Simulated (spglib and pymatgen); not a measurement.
```cif
data_BrCuLaNb2O7
_chemical_formula_sum 'La1 Nb2 Cu1 Br1 O7'
_space_group_name_H-M_alt 'P4/mmm'
_space_group_IT_number 123
_space_group_name_Hall '-P 4 2'
_cell_length_a 3.94674
_cell_length_b 3.94674
_cell_length_c 11.81500
_cell_angle_alpha 90.000
_cell_angle_beta 90.000
_cell_angle_gamma 90.000
loop_
_atom_site_label
_atom_site_type_symbol
_atom_site_symmetry_multiplicity
_atom_site_Wyckoff_symbol
_atom_site_fract_x
_atom_site_fract_y
_atom_site_fract_z
_atom_site_occupancy
La1 La 1 c 0.50000 0.50000 0.00000 1
Nb1 Nb 2 g 0.00000 0.00000 0.19131 1
Cu1 Cu 1 b 0.00000 0.00000 0.50000 1
Br1 Br 1 d 0.50000 0.50000 0.50000 1
O1 O 4 i 0.00000 0.50000 0.15524 1
O2 O 2 g 0.00000 0.00000 0.34397 1
O3 O 1 a 0.00000 0.00000 0.00000 1
```

Problem. Compute the powder pattern for Cu Kα radiation (λ = 1.54184 Å).

Solution. Simulated powder pattern, Cu Kα, λ = 1.54184 Å (kinematic, ideal powder, no thermal factors, no anomalous dispersion; the 30 strongest lines at most, above 1 %, up to 2θ = 90°):

```tsv
2θ (°)	I/Imax (%)	hkl
7.48	49	(001)
15.00	18	(002)
22.53	10.0	(100)
22.58	21	(003)
23.77	4.8	(101)
27.17	100	(102)
30.26	14	(004)
32.07	85	(110)
32.11	47	(103)
35.58	18	(112)
38.05	9.2	(104)
44.67	37	(114)
45.99	49	(200)
46.10	18	(006)
50.62	6.1	(115)
51.82	8.1	(203)
54.24	29	(212)
56.05	10	(204)
57.19	19	(213)
57.26	22	(116)
59.57	7.0	(107)
67.07	15	(220)
67.16	21	(206)
67.74	9.4	(108)
73.79	5.9	(302)
76.30	14	(310)
78.39	6.1	(217)
84.22	11	(314)
85.24	11	(226)
85.78	11	(218)
```

Coordinates from mp-624909 of the Materials Project (computed, not measured). (spglib and pymatgen; tolerance 0.01 Å.)
